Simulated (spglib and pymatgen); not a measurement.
## CdAg3 in P6₃/mmc

Space group P6₃/mmc (No. 194); a = 5.844 Å, b = 5.844 Å, c = 4.868 Å, α = 90.00°, β = 90.00°, γ = 120.00°

```json
[
 {"atom": "Cd", "site": "2d", "symmetry": "-6m2", "x": "0.6667", "y": "0.3333", "z": "0.2500"},
 {"atom": "Ag", "site": "6h", "symmetry": "mm2", "x": "0.1655", "y": "0.3310", "z": "0.2500"}
]
```

The cell is strained by +3 % along [010]; perpendicular directions and fractional coordinates are kept.

Problem. Give the symmetry of the changed crystal and its independent sites.

Solution. Orthorhombic, point group mmm (order 8, from 24), Pearson symbol oS16. Sites in one of the equivalent settings:

Space group Cmcm (No. 63); a = 6.019 Å, b = 10.122 Å, c = 4.868 Å, α = 90.00°, β = 90.00°, γ = 90.00°

```json
[
 {"atom": "Cd", "site": "4c", "symmetry": "m2m", "x": "0.0000", "y": "0.3333", "z": "0.2500"},
 {"atom": "Ag", "site": "8g", "symmetry": "..m", "x": "0.2482", "y": "0.0827", "z": "0.2500"},
 {"atom": "Ag", "site": "4c", "symmetry": "m2m", "x": "0.0000", "y": "0.1655", "z": "0.7500"}
]
```

Structure: Materials Project mp-865910, relaxed with DFT. (spglib and pymatgen; tolerance 0.01 Å.)
